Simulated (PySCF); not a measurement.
Gas-phase reaction: 6 H + 3 CH₂CF₂ = 2 C₂H₅F + CH₂FCF₃

Energies from PySCF, thermal terms from the rigid-rotor harmonic-oscillator model, ideal gas at 1 bar. † marks an energy on the PBE0/def2-TZVP geometry and frequencies. CCSD(T) freezes the core. Open shells (unrestricted): H (multiplicity 2); the rest are closed-shell singlets. B3LYP is the form with VWN-RPA correlation. CCSD(T) isn't extrapolated to the basis-set limit; its ΔH°(298 K) is -1648.9 kJ in def2-SVP and -1697.5 kJ in def2-TZVPP. The harmonic model lacks anharmonicity and excited electronic states, which grow with temperature; levels with a mode under 35 cm⁻¹ are left out. Internal rotation in C₂H₅F, CH₂FCF₃ is treated as a harmonic vibration of one conformer, which makes the entropy rough.

| level | ΔE electronic, kJ | ΔH°(298 K), kJ | ΔS°(298 K), J/K | ΔG°(1600 K), kJ |
|---|---|---|---|---|
| B3LYP/def2-TZVP† | -1831 | -1677 | -639 | -555 |
| BLYP/def2-TZVP† | -1768 | -1613 | -639 | -492 |
| CCSD(T)/def2-SVP† | -1803 | -1649 | -639 | -527 |
| HF/def2-TZVP† | -1557 | -1403 | -639 | -281 |
| M06-2X/def2-TZVP† | -1837 | -1682 | -639 | -561 |
| PBE/def2-TZVP† | -1765 | -1611 | -639 | -489 |
| PBE0/def2-QZVP† | -1817 | -1663 | -639 | -541 |
| PBE0/def2-SVP† | -1809 | -1655 | -639 | -533 |
| r2SCAN/def2-TZVP† | -1822 | -1668 | -639 | -546 |
| ωB97M-V/def2-TZVP† | -1846 | -1692 | -639 | -570 |
ΔH° is lowest at ωB97M-V/def2-TZVP† and highest at HF/def2-TZVP†. No reference value is set beside these.
